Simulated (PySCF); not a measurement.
Gas-phase reaction: SbH3 + 3 C3H4 (propyne) ⇌ Sb(CH3)3 + C6H6

Energies from PySCF, thermal terms from the rigid-rotor harmonic-oscillator model, ideal gas at 1 bar. † marks an energy on the PBE0/def2-TZVP geometry and frequencies. MP2 and CCSD(T) freeze the core. All species are closed-shell singlets. Sb: scalar-relativistic def2 core potential, no spin-orbit coupling. MP2 isn't extrapolated to the basis-set limit. CCSD(T) isn't extrapolated to the basis-set limit.

CCSD(T)/def2-SVP† gives ΔH°(298 K) = -562 kJ.

What do M06-2X/def2-TZVP†, PBE0/def2-SVP†, MP2/def2-TZVPP† give?

M06-2X/def2-TZVP†: -595 kJ; PBE0/def2-SVP†: -650 kJ; MP2/def2-TZVPP†: -621 kJ. For scale, ΔH°(298 K) is -562 kJ at this level, -596 kJ at ωB97M-V/def2-TZVP†, and runs from -700 to -508 kJ over the 16 levels computed.
